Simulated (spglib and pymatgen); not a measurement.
LiEuAsS$_{3}$: one structure

Consider the following.

```cif
data_As4Eu4Li4S12
_chemical_formula_sum 'Li4 Eu4 As4 S12'
_space_group_name_H-M_alt 'P 1'
_space_group_IT_number 1
_cell_length_a 5.71103
_cell_length_b 13.12063
_cell_length_c 7.21518
_cell_angle_alpha 90.000
_cell_angle_beta 104.574
_cell_angle_gamma 90.000
loop_
_space_group_symop_operation_xyz
  'x, y, z'
loop_
_atom_site_label
_atom_site_type_symbol
_atom_site_fract_x
_atom_site_fract_y
_atom_site_fract_z
_atom_site_occupancy
Li1 Li 0.72456 0.29180 0.93053 1
Li2 Li 0.27544 0.70820 0.06947 1
Li3 Li 0.27544 0.79180 0.56947 1
Li4 Li 0.72456 0.20820 0.43053 1
Eu1 Eu 0.66973 0.57976 0.76848 1
Eu2 Eu 0.33027 0.42024 0.23152 1
Eu3 Eu 0.33027 0.07976 0.73152 1
Eu4 Eu 0.66973 0.92024 0.26848 1
As1 As 0.87268 0.59754 0.33444 1
As2 As 0.12732 0.40246 0.66556 1
As3 As 0.12732 0.09754 0.16556 1
As4 As 0.87268 0.90246 0.83444 1
S1 S 0.71678 0.37229 0.61486 1
S2 S 0.28322 0.62771 0.38514 1
S3 S 0.28322 0.87229 0.88514 1
S4 S 0.71678 0.12771 0.11486 1
S5 S 0.26225 0.28415 0.89649 1
S6 S 0.73775 0.71585 0.10351 1
S7 S 0.73775 0.78415 0.60351 1
S8 S 0.26225 0.21585 0.39649 1
S9 S 0.80288 0.04528 0.64363 1
S10 S 0.19712 0.95472 0.35637 1
S11 S 0.19712 0.54528 0.85637 1
S12 S 0.80288 0.45472 0.14363 1
```

Determine the space group and list the independent atoms.

Monoclinic, point group 2/m, Pearson symbol mP24; the primitive cell holds 24 atoms. Sites, in one of the equivalent choices of origin:

Space group P2₁/c (No. 14); a = 5.711 Å, b = 13.121 Å, c = 7.215 Å, α = γ = 90.00°, β = 104.57°

```csv
atom,site,symmetry,x,y,z
Li,4e,1,0.2754,0.7082,0.0695
Eu,4e,1,0.3303,0.4202,0.2315
As,4e,1,0.1273,0.0975,0.1656
S,4e,1,0.7168,0.1277,0.1149
S,4e,1,0.2622,0.2159,0.3965
S,4e,1,0.8029,0.4547,0.1436
```

Coordinates from mp-1191481 of the Materials Project (computed, not measured). By spglib and pymatgen, symprec 0.01 Å.
